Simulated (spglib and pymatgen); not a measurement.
Space group P2₁/m (No. 11); a = 8.427 Å, b = 14.279 Å, c = 11.774 Å, α = 90.00°, β = 105.54°, γ = 90.00°

```tsv
atom	site	symmetry	x	y	z
Rb	4f	1	0.7262	0.1130	0.4547
Rb	4f	1	0.9395	0.1257	0.1843
Rb	2e	m	0.0255	0.2500	0.8983
Rb	2e	m	0.1478	0.2500	0.4957
Rb	2e	m	0.5664	0.2500	0.1507
Rb	4f	1	0.3870	0.6117	0.1359
O	2e	m	0.8455	0.2500	0.3410
O	2e	m	0.7784	0.2500	0.0047
```

Q: How many optical modes are there at Γ, of which symmetry, and which show in IR and Raman spectra?

A: Point group 2/m, 22 atoms in the primitive cell, 66 modes. Γ = 19Ag + 14Bg + 14Au + 19Bu. Acoustic: Au + 2Bu. IR active: 13Au + 17Bu. Raman active: 19Ag + 14Bg. Silent: none. (Labels as in phonopy's character tables, standard setting.)

The structure is the DFT-relaxed one (GGA, GGA+U or r2SCAN) of Materials Project entry mp-27561. Analysis: spglib and pymatgen, 0.01 Å.
